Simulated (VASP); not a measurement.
## Hg2Te with PBEsol + D3: from relaxation to properties

Aim: relax Hg2Te, then compute properties on the relaxed cell. The steps: rough relaxation of the start cell, relaxing cell and atoms (PBEsol + D3), single point with fields (PBEsol + D3), bands along the symmetry lines (PBEsol + D3), density of states (PBEsol + D3), core levels (PBEsol + D3), volume scan with PBEsol + D3 and fit for PBEsol + D3. The cell is invented: other elements were put on sites of a known structure type. It may not be a known or stable phase.

Main program and level: VASP 6.6.1; PBEsol with D3; plane waves and PAW (Hg, Te); invented cell.

Report form: the programs' logs are mostly left out.

The database entry behind the starting cell has ideal inner coordinates that were not refined, so it need not match the best structure at ambient conditions.

## (1) Set-up

Before any relaxation, the start is as follows. It takes space group P-3m1 (No. 164, trigonal). The conventional cell has a = 4.011 Å, b = 4.011 Å, c = 5.505 Å, α = 90.00°, β = 90.00°, γ = 120.00°. Nearest to Hg lie 3 Te at 2.69 Å. Nearest to Te lie 6 Hg at 2.69 Å. Farther neighbours and most contacts between anions are not listed.

## (2) Rough relaxation of the start cell

The start is only an estimate, so a cheap relaxation brings it near a minimum before any careful run. PBEsol restores the gradient expansion of exchange and is tuned for the cells of solids. A dispersion term adds the long-range attraction that semilocal functionals lack. D3 makes the C6 coefficients depend on coordination; zero damping switches the term off at short range.

Input file INCAR:

```
SYSTEM = Hg2Te
PREC = Normal
ENCUT = 400
EDIFF = 1E-05
NELM = 60
ISMEAR = 1
SIGMA = 0.2
LREAL = .FALSE.
ALGO = Fast
GGA = PS
IVDW = 11
NBANDS = 21
LORBIT = 11
LWAVE = .FALSE.
LCHARG = .FALSE.
IBRION = 2
NSW = 40
ISIF = 3
EDIFFG = -0.04
```

Input file POSCAR:

```
Hg2Te
1.0
    4.0114282200      0.0000000000      0.0000000000
   -2.0057141100      3.4739987500      0.0000000000
    0.0000000000      0.0000000000      5.5047411500
Hg Te
2 1
Direct
    0.3333333300      0.6666666700      0.2500000000
    0.6666666700      0.3333333300      0.7500000000
    0.0000000000      0.0000000000      0.0000000000
```

Input file KPOINTS:

```
Automatic mesh
0
Gamma
5 5 3
0 0 0
```

The projector-augmented-wave data sets are Hg and Te (PBE family, release 64).

Launch:

```sh
$ mpirun -np 1 vasp_std
```

Elapsed: 44 s, on 1 MPI rank of Intel Xeon 6975P-C (Granite Rapids), shared host; peak memory 0.15 GiB.

The k-mesh is coarse for a metal. This relaxation is a rough one on cheap settings, only to bring the start near its minimum. The PAW data sets were made with PBE, which is usual practice but a small mismatch for other functionals. The run keeps the 12 symmetry operations of its start, so it cannot find a distortion of lower symmetry.

The steps of the relaxation:

```tsv
step	energy less that of the first step (eV)	largest force (eV/Å)	pressure (GPa)	volume (Å³)
1	0.0000	2.9500	14.72	76.71
2	-0.5892	0.1283	-5.28	105.76
3	-0.8473	0.6392	-1.50	92.74
4	-0.8473	0.6664	-1.12	92.40
5	-0.9296	0.7337	-1.16	90.26
6	-1.1932	0.9515	-0.98	83.83
7	-1.4592	0.5469	6.25	70.95
8	-1.4696	0.7800	2.95	74.22
9	-1.4767	0.6718	4.54	72.57
10	-1.5182	0.4543	3.70	72.91
11	-1.5512	0.1383	2.59	73.45
12	-1.5515	0.1041	2.48	73.52
13	-1.5676	0.1215	1.46	74.57
14	-1.5752	0.1286	-0.25	76.37
15	-1.5752	0.1258	0.03	76.23
16	-1.5752	0.1272	-0.04	76.30
17	-1.5763	0.1163	-0.05	76.26
18	-1.5791	0.0840	0.01	76.12
19	-1.5817	0.0137	0.15	75.85
```

```tsv
cell as run	before	after	change
a (Å)	4.011	4.390	+9.4 %
b (Å)	4.011	4.390	+9.4 %
c (Å)	5.505	4.545	-17.4 %
volume (Å³/atom)	25.57	25.28	-1.1 %
```

The atoms that moved most (Å, as changes of fractional coordinates times the final cell):

```tsv
atom	dx	dy	dz	length
Hg1	0.000	0.000	0.404	0.404
Hg2	0.000	0.000	-0.404	0.404
```

Final coordinates:

```xyz
3
Lattice="4.3897 0.0000 0.0000 -2.1949 3.8016 0.0000 0.0000 0.0000 4.5453" Properties=species:S:1:pos:R:3 pbc="T T T"
Hg    0.0000    2.5344    1.5399
Hg    2.1949    1.2672    3.0053
Te    0.0000    0.0000    0.0000
```

Numbers from this step:

- electrons: 30
- bands: 21
- irreducible k-points: 12
- symmetry operations: 12
- free energy (TOTEN): -5.728 eV
- energy at zero smearing: -5.731 eV
- Fermi energy: 4.739 eV
- pressure: 0.1548 GPa
- metallic: yes
- SCF cycles over all ionic steps: 126

It ends with a largest force of 0.014 eV/Å and a pressure of 0.15 GPa.

## (3) Relaxing cell and atoms (PBEsol + D3)

Properties are meant for the cell that this level of theory prefers, so cell and atoms are relaxed first (ISIF = 3) until forces and stress are small; EDIFFG sets the threshold.

Input file INCAR:

```
SYSTEM = Hg2Te
PREC = Accurate
ENCUT = 400
EDIFF = 1E-06
NELM = 100
ISMEAR = 1
SIGMA = 0.2
LREAL = .FALSE.
ALGO = Normal
GGA = PS
IVDW = 11
NBANDS = 21
LORBIT = 11
LWAVE = .FALSE.
LCHARG = .FALSE.
IBRION = 2
NSW = 60
ISIF = 3
EDIFFG = -0.01
```

Input file POSCAR:

```
Hg2Te
1.0
    4.3897021562      0.0000000000      0.0000000000
   -2.1948510781      3.8015935901      0.0000000000
    0.0000000000      0.0000000000      4.5452721513
Hg Te
2 1
Direct
    0.3333333300      0.6666666700      0.3388012750
    0.6666666700      0.3333333300      0.6611987250
    0.0000000000      0.0000000000      0.0000000000
```

Input file KPOINTS:

```
Automatic mesh
0
Gamma
6 6 5
0 0 0
```

Launch:

```sh
$ mpirun -np 1 vasp_std
```

It took 3.6 min on 1 MPI rank; peak memory 0.19 GiB.

The steps of the relaxation:

```tsv
step	energy less that of the first step (eV)	largest force (eV/Å)	pressure (GPa)	volume (Å³)
1	0.0000	0.0126	0.72	75.85
2	-0.0048	0.0275	-0.36	77.10
3	-0.0048	0.0283	-0.40	77.17
4	-0.0091	0.0144	-0.32	77.06
5	-0.0170	0.0201	-0.02	76.71
6	-0.0193	0.0702	0.73	75.78
7	-0.0203	0.0486	0.35	76.27
8	-0.0207	0.0561	0.48	76.11
9	-0.0206	0.0072	-0.55	77.28
10	-0.0220	0.0313	-0.03	76.70
11	-0.0220	0.0307	-0.07	76.72
12	-0.0221	0.0166	-0.02	76.66
13	-0.0221	0.0132	-0.03	76.65
14	-0.0221	0.0064	-0.01	76.62
15	-0.0221	0.0100	-0.04	76.63
16	-0.0222	0.0104	0.05	76.54
17	-0.0222	0.0103	0.05	76.55
18	-0.0222	0.0070	0.03	76.56
```

```tsv
conventional cell, symmetrised	before	after	change
a (Å)	4.390	4.222	-3.8 %
b (Å)	4.390	4.222	-3.8 %
c (Å)	4.545	4.959	+9.1 %
volume (Å³/atom)	25.28	25.52	+0.9 %
```

The atoms that moved most (Å, as changes of fractional coordinates times the final cell):

```tsv
atom	dx	dy	dz	length
Hg1	0.000	0.000	-0.010	0.010
Hg2	0.000	0.000	0.010	0.010
```

The relaxed structure:

```cif
data_structure
_symmetry_space_group_name_H-M 'P 1'
_symmetry_Int_Tables_number 1
_cell_length_a 4.2219
_cell_length_b 4.2219
_cell_length_c 4.9594
_cell_angle_alpha 90.000
_cell_angle_beta 90.000
_cell_angle_gamma 120.000
_cell_volume 76.56
loop_
_atom_site_label
_atom_site_type_symbol
_atom_site_fract_x
_atom_site_fract_y
_atom_site_fract_z
_atom_site_occupancy
Hg1 Hg 0.33333 0.66667 0.33678 1
Hg2 Hg 0.66667 0.33333 0.66322 1
Te3 Te 0.00000 0.00000 0.00000 1
```

This step gave:

* irreducible k-points: 27
* free energy (TOTEN): -5.729 eV
* energy at zero smearing: -5.729 eV
* Fermi energy: 4.188 eV
* pressure: 0.02706 GPa
* SCF cycles over all ionic steps: 111

It ends with a largest force of 0.007 eV/Å and a pressure of 0.03 GPa.

## (4) Single point with fields (PBEsol + D3)

A single point on the relaxed cell gives a clean self-consistent state, with density, ELF and potential written out.

Edit INCAR of step 3 so:

```diff
@@ -14,6 +14,5 @@
 LWAVE = .FALSE.
-LCHARG = .FALSE.
-IBRION = 2
-NSW = 60
-ISIF = 3
-EDIFFG = -0.01
+LCHARG = .TRUE.
+ISIF = 2
+LELF = .TRUE.
+LVHAR = .TRUE.
```

Input file POSCAR:

```
Hg2Te
1.0
    4.2219347103      0.0000000000      0.0000000000
   -2.1109673552      3.6563027191      0.0000000000
    0.0000000000      0.0000000000      4.9593500930
Hg Te
2 1
Direct
    0.3333333300      0.6666666700      0.3367818581
    0.6666666700      0.3333333300      0.6632181419
    0.0000000000      0.0000000000      0.0000000000
```

KPOINTS is that of step 3.

Launch:

```sh
$ mpirun -np 1 vasp_std
```

Run time: 23 s. Hardware: 1 MPI rank; peak memory 0.18 GiB.

This step gave:

```
SCF cycles              : 13
free energy (TOTEN)     : -5.734 eV
energy at zero smearing : -5.734 eV
pressure                : 0.1040 GPa
```

Valence electrons inside each PAW sphere by angular momentum. Sphere charges, by row:

```tsv
atom	s (e)	p (e)	d (e)	tot (e)
Hg1	0.827	0.338	9.322	10.49
Hg2	0.827	0.338	9.322	10.49
Te3	1.4	1.906	0.043	3.35
```

Electrostatic potential energy in the ac plane at fractional y = 0.000, with atoms of Te within 0.2 Å of it. With pseudopotentials it is smooth inside the atoms' cores, unlike the true potential.

Ten even steps from '0' (-90 eV) to '9' (4 eV), each cell a mean:
```
00379999998610
12589999999742
56899999999976
89999999999999
99999999999999
99999999999999
99999999999999
99999999999999
99999999999999
99999999999999
99999999999999
99999999999999
78899999999987
24689999999853
00479999999620
00279999998510
```
Columns run along a (4.2 Å; values clipped at the 3rd and 97th percentile), rows up along c (5.0 Å). Atoms in or near the plane, at fractional coordinates: Te at (0.00, 0.00).

ELF in the ac plane at fractional y = 0.000, with atoms of Te within 0.2 Å of it. It is the smooth field of the valence electrons, not physical close to the nuclei.

Ten even steps from '0' (0.03) to '9' (0.84), each cell a mean:
```
78998310258998
89996311147999
99974222235899
88642222223578
54322233322244
11112233321111
00012222221100
00011222221000
00011222221000
10112233221100
33222233322223
77532223222467
99863222224789
99985211237999
78997310158998
68998410269997
```
Columns run along a (4.2 Å), rows up along c (5.0 Å). Atoms in or near the plane, at fractional coordinates: Te at (0.00, 0.00).

Valence density in the ac plane at fractional y = 0.000, with atoms of Te within 0.2 Å of it. It is the smooth field of the valence electrons, not physical close to the nuclei.

Values in e/Å³, 16 rows by 14 columns, each cell a mean:
```
-0.13  0.15  0.48  0.45  0.27  0.14  0.09  0.08  0.10  0.18  0.34  0.50  0.38  0.04
 0.32  0.43  0.50  0.39  0.24  0.14  0.11  0.10  0.11  0.17  0.29  0.45  0.49  0.38
 0.47  0.46  0.39  0.28  0.19  0.15  0.14  0.14  0.14  0.16  0.22  0.32  0.42  0.47
 0.30  0.28  0.23  0.19  0.17  0.17  0.20  0.21  0.19  0.17  0.17  0.20  0.25  0.29
 0.14  0.14  0.13  0.13  0.15  0.20  0.26  0.28  0.24  0.18  0.14  0.13  0.13  0.14
 0.07  0.07  0.08  0.10  0.14  0.21  0.28  0.30  0.26  0.18  0.12  0.09  0.07  0.07
 0.04  0.04  0.05  0.08  0.13  0.20  0.26  0.28  0.24  0.17  0.11  0.07  0.05  0.04
 0.03  0.03  0.05  0.07  0.12  0.19  0.24  0.26  0.23  0.16  0.10  0.06  0.04  0.03
 0.03  0.04  0.05  0.08  0.12  0.19  0.25  0.27  0.23  0.16  0.10  0.07  0.04  0.04
 0.05  0.06  0.07  0.09  0.13  0.21  0.27  0.30  0.25  0.18  0.12  0.08  0.06  0.06
 0.11  0.11  0.10  0.11  0.15  0.21  0.27  0.29  0.25  0.18  0.13  0.11  0.10  0.11
 0.24  0.22  0.19  0.16  0.16  0.19  0.22  0.23  0.21  0.17  0.16  0.17  0.20  0.23
 0.43  0.40  0.33  0.24  0.18  0.16  0.16  0.16  0.16  0.16  0.20  0.27  0.37  0.42
 0.44  0.49  0.48  0.35  0.22  0.14  0.12  0.11  0.12  0.17  0.26  0.40  0.50  0.47
 0.02  0.25  0.50  0.44  0.26  0.14  0.09  0.08  0.10  0.18  0.32  0.49  0.43  0.16
-0.35  0.01  0.45  0.47  0.28  0.14  0.09  0.07  0.10  0.18  0.35  0.51  0.31 -0.14
```
Columns run along a (4.2 Å), rows up along c (5.0 Å). Atoms in or near the plane, at fractional coordinates: Te at (0.00, 0.00).

In this run the pressure is 0.10 GPa, small enough to go on.

## (5) Bands along the symmetry lines (PBEsol + D3)

The mesh alone shows little of the dispersion and can miss band extrema, so KPOINTS_OPT adds a path through the symmetry points after the self-consistent cycle.

Input file INCAR:

```
SYSTEM = Hg2Te
PREC = Accurate
ENCUT = 400
EDIFF = 1E-06
NELM = 100
ISMEAR = 1
SIGMA = 0.2
LREAL = .FALSE.
ALGO = Normal
GGA = PS
IVDW = 11
NBANDS = 28
LORBIT = 11
LWAVE = .FALSE.
LCHARG = .FALSE.
```

POSCAR is that of step 4.

KPOINTS is that of step 4.

Input file KPOINTS_OPT:

```
Line mode
16
Line-mode
Reciprocal
  0.00000000   0.00000000   0.00000000 GAMMA
  0.50000000   0.00000000   0.00000000 M

  0.50000000   0.00000000   0.00000000 M
  0.33333333   0.33333333   0.00000000 K

  0.33333333   0.33333333   0.00000000 K
  0.00000000   0.00000000   0.00000000 GAMMA

  0.00000000   0.00000000   0.00000000 GAMMA
  0.00000000   0.00000000   0.50000000 A

  0.00000000   0.00000000   0.50000000 A
  0.50000000   0.00000000   0.50000000 L

  0.50000000   0.00000000   0.50000000 L
  0.33333333   0.33333333   0.50000000 H

  0.33333333   0.33333333   0.50000000 H
  0.00000000   0.00000000   0.50000000 A

  0.50000000   0.00000000   0.50000000 L
  0.50000000   0.00000000   0.00000000 M

  0.33333333   0.33333333   0.00000000 K
  0.33333333   0.33333333   0.50000000 H
```

Launch:

```sh
$ mpirun -np 1 vasp_std
```

Run time: 1.8 min. Hardware: 1 MPI rank; peak memory 0.21 GiB.

Spin-orbit coupling is off here; with elements this heavy it splits and shifts levels by tenths of an eV or more.

This step gave:

```yaml
bands: 28
pressure: 0.08696 GPa
```

Electronic bands along the path, in eV, zero at the Fermi level; # counts the bands kept:

```tsv
point	#11	#12	#13	#14	#15	#16	#17	#18
Γ	-4.81	-3.66	0.02	0.02	3.29	3.97	3.97	4.51
0.53 of the way	-4.30	-3.06	-1.67	-1.19	0.84	4.32	5.39	5.48
M	-5.67	-1.96	-1.68	-1.65	0.46	1.44	5.40	6.24
0.47 of the way	-5.65	-3.80	-1.36	0.16	0.63	1.73	4.29	4.75
K	-5.32	-5.32	-0.97	1.35	1.35	2.19	2.76	2.76
0.47 of the way	-4.37	-3.18	-1.94	-1.40	1.77	3.89	4.51	4.82
Γ	-4.81	-3.66	0.02	0.02	3.29	3.97	3.97	4.51
0.47 of the way	-5.84	-1.76	-0.14	-0.14	2.81	4.47	4.47	4.68
A	-6.02	-0.33	-0.33	0.82	0.88	5.84	5.84	6.14
0.53 of the way	-5.96	-3.33	-0.51	-0.33	1.95	3.24	3.61	5.10
L	-4.86	-3.98	-3.92	-0.62	2.24	2.25	2.72	7.45
0.47 of the way	-4.59	-3.78	-3.68	-1.73	-0.13	3.73	5.05	7.20
H	-3.80	-3.80	-2.93	-2.49	-2.49	6.07	6.07	6.39
0.47 of the way	-5.82	-3.44	-1.29	-0.30	0.53	3.77	4.67	5.30
A	-6.02	-0.33	-0.33	0.82	0.88	5.84	5.84	6.14
jump to L	-4.86	-3.98	-3.92	-0.62	2.24	2.25	2.72	7.45
0.47 of the way	-5.35	-3.62	-2.19	-1.31	0.61	3.75	3.95	4.95
M	-5.67	-1.96	-1.68	-1.65	0.46	1.44	5.40	6.24
jump to K	-5.32	-5.32	-0.97	1.35	1.35	2.19	2.76	2.76
0.47 of the way	-4.82	-4.82	-1.97	-0.67	-0.67	3.82	4.87	4.87
H	-3.80	-3.80	-2.93	-2.49	-2.49	6.07	6.07	6.39
```

Of the projections kept (Hg, Te), the largest for each band there; the rest of the weight can lie on other orbitals:

```tsv
point	#11	#12	#13	#14	#15	#16	#17	#18
Γ	Hg 0.73	Hg 0.60	Te 0.75	Te 0.75	Hg 0.63	Hg 0.84	Hg 0.84	Hg 0.67
M	Hg 0.89	Te 0.70	Hg 0.85	Te 0.69	Hg 0.63	Hg 0.85	Hg 0.62	Hg 0.65
K	Hg 0.75	Hg 0.75	Te 0.67	Hg 0.63	Hg 0.63	Hg 0.74	Hg 0.84	Hg 0.84
Γ	Hg 0.73	Hg 0.60	Te 0.75	Te 0.75	Hg 0.63	Hg 0.84	Hg 0.84	Hg 0.67
A	Hg 0.99	Te 0.82	Te 0.82	Hg 0.64	Te 0.67	Hg 0.74	Hg 0.74	Hg 0.89
L	Hg 0.72	Te 0.51	Hg 0.98	Te 0.67	Hg 0.62	Hg 0.74	Hg 0.89	Te 0.53
```

There is no gap at this level.

## (6) Density of states (PBEsol + D3)

A density of states needs more k-points than a total energy; ISMEAR = -5 takes tetrahedra, and LORBIT projects the states on the PAW spheres. The mesh is finer than in the run before.

Edit INCAR of step 5 so:

```diff
@@ -5,3 +5,3 @@
 NELM = 100
-ISMEAR = 1
+ISMEAR = -5
 SIGMA = 0.2
@@ -15 +15,2 @@
 LCHARG = .FALSE.
+NEDOS = 2001
```

POSCAR is that of step 5.

Input file KPOINTS:

```
Automatic mesh
0
Gamma
9 9 7
0 0 0
```

Launch:

```sh
$ mpirun -np 1 vasp_std
```

Elapsed: 71 s, on 1 MPI rank; peak memory 0.23 GiB.

With tetrahedra the forces and stress of a metal are not exact derivatives of the energy.

Numbers from this step:

```
SCF cycles             : 15
irreducible k-points   : 69
free energy (TOTEN)    : -5.761 eV
Fermi energy           : 4.241 eV
pressure               : 0.03891 GPa
DOS at the Fermi level : 0.9865 states/eV/cell
```

The density of states has structure finer than the step of the table below, so its rows give means over 0.5 eV, whole bins alone (the curve runs from -12.0 to 7.99 eV). Peaks (eV: height): total -7.64: 19.3, -7.39: 15.2, -7.28: 16.1, -7.12: 13.9, -6.55: 17.5, -6.43: 18.1, -6.23: 22.2; Hg d -7.64: 15.9, -7.39: 12.3, -7.28: 13.2, -7.12: 11.6, -6.55: 16.1, -6.43: 16.5, -6.23: 20.7; Te s -11.36: 3.78.

States under -12.0 eV and over 8.0 eV are left out. Table of density of states by energy, zero at the Fermi level; means over each step; values in states/eV/cell:

```tsv
energy (eV)	total	Hg d	Te s
-11.5	3.07	0.184	1.82
-11.0	0.130	0.0106	0.0789
-10.5	0	0	0
-10.0	0	0	0
-9.5	0	0	0
-9.0	0	0	0
-8.5	0	0	0
-8.0	0.568	0.430	2.0e-4
-7.5	12.7	10.2	0.0238
-7.0	10.4	8.70	0.0522
-6.5	12.0	11.0	0.0195
-6.0	4.63	4.09	0.0398
-5.5	1.38	0.551	0.0423
-5.0	1.64	0.550	0.0712
-4.5	0.999	0.260	0.0495
-4.0	1.29	0.182	0.0232
-3.5	1.03	0.115	0.0292
-3.0	1.17	0.126	0.0336
-2.5	1.01	0.104	0.0225
-2.0	1.42	0.131	0.0143
-1.5	1.49	0.142	0.0112
-1.0	1.78	0.172	0.0118
-0.5	1.80	0.167	0.0105
0.0	1.09	0.0924	0.0104
0.5	1.05	0.0794	0.0155
1.0	1.06	0.0828	0.0157
1.5	0.699	0.0455	0.0102
2.0	0.600	0.0279	0.0162
2.5	0.849	0.0370	0.0245
3.0	1.32	0.0583	0.0383
3.5	1.44	0.0651	0.0370
4.0	1.82	0.0851	0.0397
4.5	1.65	0.0853	0.0228
5.0	1.80	0.102	0.0190
5.5	2.01	0.114	0.0155
6.0	0.902	0.0491	0.00813
6.5	1.35	0.0973	0.00725
7.0	1.43	0.113	0.00583
7.5	1.39	0.111	0.00649
```

The finer mesh and the other smearing move the Fermi level by +0.05 eV from the 6×6×5 run, one measure of the sampling error in the zero of the bands above.

## (7) Core levels (PBEsol + D3)

Core levels shift with the potential at each site, so they tell like atoms on unlike sites apart.

Input file INCAR:

```
SYSTEM = Hg2Te
PREC = Accurate
ENCUT = 400
EDIFF = 1E-06
NELM = 100
ISMEAR = 1
SIGMA = 0.2
LREAL = .FALSE.
ALGO = Normal
GGA = PS
IVDW = 11
NBANDS = 21
LORBIT = 11
LWAVE = .FALSE.
LCHARG = .FALSE.
ICORELEVEL = 1
```

POSCAR is that of step 6.

Input file KPOINTS:

```
Automatic mesh
0
Gamma
6 6 5
0 0 0
```

Launch:

```sh
$ mpirun -np 1 vasp_std
```

It took 17 s on 1 MPI rank; peak memory 0.18 GiB.

These are scalar-relativistic Kohn-Sham levels of the ground state, with no core hole, so they are not binding energies.

Numbers from this step:

* SCF cycles: 13
* bands: 21
* irreducible k-points: 27
* free energy (TOTEN): -5.734 eV
* Fermi energy: 4.188 eV
* pressure: 0.1040 GPa

Kohn-Sham core levels. Core levels, by row:

```tsv
atom	shell	level below the Fermi level (eV)
Hg1	1s	83143
Hg1	2s	14730
Hg1	2p	12698
Hg1	3s	3493
Hg1	3p	2906
Hg1	3d	2290
Hg1	4s	765.7
Hg1	4p	573.3
Hg1	4d	345.4
Hg1	4f	92.77
Hg1	5s	114.9
Hg1	5p	63.26
Hg2	1s	83143
Hg2	2s	14730
Hg2	2p	12698
Hg2	3s	3493
Hg2	3p	2906
Hg2	3d	2290
Hg2	4s	765.7
Hg2	4p	573.3
Hg2	4d	345.4
Hg2	4f	92.77
Hg2	5s	114.9
Hg2	5p	63.26
Te3	1s	31616
Te3	2s	4844
Te3	2p	4347
Te3	3s	959.7
Te3	3p	798.4
Te3	3d	554.6
Te3	4s	159.2
Te3	4p	109.2
Te3	4d	36.57
```

Atoms of one element give levels within 0.1 eV of each other.

## (8) Volume scan with PBEsol + D3

An equation of state needs energies on both sides of the minimum, all on one mesh and cutoff.

Edit INCAR of step 7 so:

```diff
@@ -15,2 +15,2 @@
 LCHARG = .FALSE.
-ICORELEVEL = 1
+ISIF = 2
```

Input file POSCAR:

```
Hg2Te
1.0
    4.1357485941      0.0000000000      0.0000000000
   -2.0678742971      3.5816633529      0.0000000000
    0.0000000000      0.0000000000      4.8581104594
Hg Te
2 1
Direct
    0.3333333300      0.6666666700      0.3367818581
    0.6666666700      0.3333333300      0.6632181419
    0.0000000000      0.0000000000      0.0000000000
```

KPOINTS is that of step 7.

Launch:

```sh
$ mpirun -np 1 vasp_std
```

Wall time 22 s (1 MPI rank); peak memory 0.18 GiB.

The scan keeps the cell's shape and the fractional positions fixed.

Numbers from this step:

```yaml
free_energy_toten: -5.668 eV
fermi_energy: 4.883 eV
pressure: 4.720 GPa
```

Force by atom:

```tsv
atom	x (eV/Å)	y (eV/Å)	z (eV/Å)	size
Hg1	0.000	0.000	0.105	0.105
Hg2	0.000	0.000	-0.105	0.105
Te3	0.000	0.000	0.000	0.000
```

The pressure here is 4.72 GPa.

## (9) Volume scan with PBEsol + D3 (run 2)

INCAR is that of step 8.

Input file POSCAR:

```
Hg2Te
1.0
    4.1648745438      0.0000000000      0.0000000000
   -2.0824372720      3.6068871653      0.0000000000
    0.0000000000      0.0000000000      4.8923236321
Hg Te
2 1
Direct
    0.3333333300      0.6666666700      0.3367818581
    0.6666666700      0.3333333300      0.6632181419
    0.0000000000      0.0000000000      0.0000000000
```

KPOINTS is that of step 8.

Launch:

```sh
$ mpirun -np 1 vasp_std
```

Wall time 23 s (1 MPI rank); peak memory 0.18 GiB.

Numbers from this step:

```yaml
free_energy_toten: -5.705 eV
energy_at_zero_smearing: -5.705 eV
fermi_energy: 4.641 eV
pressure: 2.969 GPa
```

(Continued in part 2 of 2.)

[Lines on the potential files, build, host, timing and source positions are cut from VASP's logs without a mark.]

[Logs are printed without paths, hosts, clocks, repeated set-up lines and the standing remarks that a program may print on its own settings, such as how far it seeks lower states.]

[Hosts, paths, dates, database ids (printed as entryN), source tags and the programs' standing remarks are cut or masked in the printed files.]

[A measured line is paired with the nearest computed mode of its activity, which favours agreement.]

[In band tables of VASP the shares of atoms and orbitals are scaled to a sum of 1 inside the atoms' spheres.]
